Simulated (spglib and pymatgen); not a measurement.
NaSmSe$_{2}$ in R-3m

Space group R-3m, hexagonal axes (No. 166); a = b = 4.2107 Å, c = 20.8051 Å, α = β = 90.00°, γ = 120.00°

```csv
atom,site,symmetry,x,y,z
Na,3a,-3m,0.0000,0.0000,0.0000
Sm,3b,-3m,0.0000,0.0000,0.5000
Se,6c,3m,0.0000,0.0000,0.2453
```

Task: Decompose the zone-centre vibrations into irreducible representations and say which are IR or Raman active.

Result: Point group -3m, 4 atoms in the primitive cell, 12 modes. Γ = A1g + Eg + 3A2u + 3Eu. Acoustic: A2u + Eu. IR active: 2A2u + 2Eu. Raman active: A1g + Eg. Silent: none. (Labels as in phonopy's character tables, standard setting.)

The structure is the DFT-relaxed one (GGA, GGA+U or r2SCAN) of Materials Project entry mp-999450. (spglib and pymatgen; tolerance 0.01 Å.)
